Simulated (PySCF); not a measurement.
Gas-phase reaction: Ga₂H₆ + C₄H₆ (butadiene) + 2 NH₂ → 2 GaNH₂ + 2 C₂H₆

Method: PySCF energies plus ideal-gas RRHO corrections (1 bar). † marks an energy on the PBE0/def2-TZVP geometry and frequencies; other levels use their own. MP2 freezes the core. Open shells (unrestricted): NH₂ (multiplicity 2); the rest are closed-shell singlets. Ga: all electrons, no relativistic terms. Ga₂H₆, GaNH₂: computed as isolated molecules; such fragments, hydroxides, amides, oligomers or adducts are transient or little studied in the gas. MP2 isn't extrapolated to the basis-set limit.

| level | ΔH°(298 K), kJ |
|---|---|
| BLYP/def2-TZVP† | … |
| M06-2X/def2-TZVP† | -665 |
| MP2/def2-SVP† | -638 |
| MP2/def2-TZVPP† | … |
| PBE/def2-SVP | -653 |
| LDA/def2-TZVP† | … |
| ωB97M-V/def2-TZVP† | -642 |

### Question
What belongs in the gaps?

### Answer

- BLYP/def2-TZVP†, ΔH°(298 K), kJ: -649
- MP2/def2-TZVPP†, ΔH°(298 K), kJ: -640
- LDA/def2-TZVP†, ΔH°(298 K), kJ: -690
